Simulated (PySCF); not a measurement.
Gas-phase reaction: 2 GaBr3 + 2 GaCl2 = 4 GaCl + 3 Br2

Computed with PySCF (xtb for GFN2) and rigid-rotor harmonic-oscillator thermochemistry at 1 bar. † marks an energy on the PBE0/def2-TZVP geometry and frequencies; other levels use their own. CCSD(T) freezes the core. 6-31G* has spherical d functions here. Open shells (unrestricted): GaCl2 (multiplicity 2); the rest are closed-shell singlets. GFN2 has no spin-polarisation term. B3LYP is the form with VWN-RPA correlation. Br, Ga: all electrons, no relativistic terms. GaCl2: computed as isolated molecules; such fragments, hydroxides, amides, oligomers or adducts are transient or little studied in the gas. CCSD(T) isn't extrapolated to the basis-set limit.

```json
[
 {"level": "B3LYP/6-31G*", "ΔH°(298 K), kJ": "___"},
 {"level": "B3LYP/def2-TZVP†", "ΔH°(298 K), kJ": "650"},
 {"level": "BLYP/def2-TZVP†", "ΔH°(298 K), kJ": "___"},
 {"level": "CCSD(T)/def2-TZVPP†", "ΔH°(298 K), kJ": "821"},
 {"level": "GFN2-xTB", "ΔH°(298 K), kJ": "___"},
 {"level": "HF/6-31G*", "ΔH°(298 K), kJ": "853"},
 {"level": "PBE/def2-SVP", "ΔH°(298 K), kJ": "721"},
 {"level": "PBE0/def2-QZVP†", "ΔH°(298 K), kJ": "759"},
 {"level": "PBE0/def2-SVP†", "ΔH°(298 K), kJ": "___"},
 {"level": "ωB97M-V/def2-TZVP†", "ΔH°(298 K), kJ": "742"},
 {"level": "ωB97X-V/def2-TZVP†", "ΔH°(298 K), kJ": "793"}
]
```

Task: Complete the blanks.

Result: 
- B3LYP/6-31G*, ΔH°(298 K), kJ: 630
- BLYP/def2-TZVP†, ΔH°(298 K), kJ: 567
- GFN2-xTB, ΔH°(298 K), kJ: 553
- PBE0/def2-SVP†, ΔH°(298 K), kJ: 808
